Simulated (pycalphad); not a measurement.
Effect of Cu content in Al-Cu

All values are pycalphad results on the COST 507 light-alloy database (1999) (1 atm), not direct measurements. The database dates from 1999; later assessments differ in places, in temperatures and in the compounds included. Amounts are mole fractions of atoms.

```tsv
alloy	liquidus (°C)	first solid	solidus (°C)	phases at 457 °C
Al-29.28Cu (wt.%)	567	FCC_A1	548	FCC_A1 0.56, ALCU_THETA 0.44
Al-40.51Cu (wt.%)	572	ALCU_THETA	548	ALCU_THETA 0.68, FCC_A1 0.32
Al-50.11Cu (wt.%)	594	ALCU_THETA	548	ALCU_THETA 0.92, FCC_A1 0.08
Al-65.7Cu (wt.%)	774	ALCU_EPSILON	596	ALCU_ETA 0.69, ALCU_THETA 0.31
```

Database names, with the compositions (at.%) that they take in these runs: ALCU_THETA: Al 67 Cu 32; ALCU_EPSILON: Cu 54-56 Al 44-46; ALCU_ETA: Cu 50 Al 49. FCC_A1 is fcc.
